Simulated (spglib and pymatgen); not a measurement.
Simulated powder pattern, Cu Kα, λ = 1.54184 Å (kinematic, ideal powder, no thermal factors, no anomalous dispersion; the 14 strongest lines at most, above 1 %, up to 2θ = 90°):

```csv
2θ (°),I/Imax (%)
34.35,39
35.00,100
37.97,50
39.87,25
40.45,55
42.98,27
43.09,41
43.95,19
44.27,19
47.67,40
48.86,17
69.27,35
70.45,16
73.95,19
```

Task: Which structure gives this pattern?
A. Ga, Cmcm (No. 63), a = 7.6339 Å, b = 4.6533 Å, c = 4.4882 Å, α = β = γ = 90.00°
B. Ga, Cmcm (No. 63), a = 10.5728 Å, b = 13.5186 Å, c = 5.1107 Å, α = β = γ = 90.00°
C. Ga, R-3m, hexagonal axes (No. 166), a = b = 9.0433 Å, c = 16.9555 Å, α = β = 90.00°, γ = 120.00°

Result: C, Ga, R-3m, hexagonal axes (No. 166), a = b = 9.0433 Å, c = 16.9555 Å, α = β = 90.00°, γ = 120.00°

Other candidates: Ga, DFT-relaxed, Materials Project mp-567540; Ga, DFT-relaxed, Materials Project mp-1067880.

Structure: Materials Project mp-569007, relaxed with DFT. Worked out with spglib and pymatgen to 0.01 Å.
